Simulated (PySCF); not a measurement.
From computed data to an observable: oscillator strength and radiative lifetime

FH5O2Si2, SMILES O[Si@@H](F)O[SiH3].

Coordinates come from a B3LYP-D3(BJ)/def2-SVP optimisation. The structure was generated by enumeration; whether it is a known compound was not checked. The values are those of a single conformer.

PySCF 2.14.0 with TDA-B3LYP/def2-SVPD puts the first singlet state with f over 0.02 at 8.18 eV (vertical), with the transition dipole (0.221, -0.278, -0.176) in atomic units.

### Question
Find the oscillator strength, the wavelength and the radiative lifetime that this transition would have in vacuum if emission retraced absorption.

### Answer

|μ|² = 0.1571 au, so |μ| = 1.01 D. ΔE = 8.18/27.211 = 0.3006 hartree. f = (2/3) ΔE |μ|² = 0.031 (the program prints 0.031).
λ = 1239.84/8.18 = 152 nm; ν = 65976 cm⁻¹.
Einstein's coefficient A = 0.6670 ν² f s⁻¹ (ν in cm⁻¹) = 9.1e7 s⁻¹, so τ = 1/A = 11 ns. This state is S3; the lower singlets have f = 0.002, 0.004. The figure is the radiative limit of this one transition; relaxation, internal conversion, crossing to triplets and a medium change what is measured.
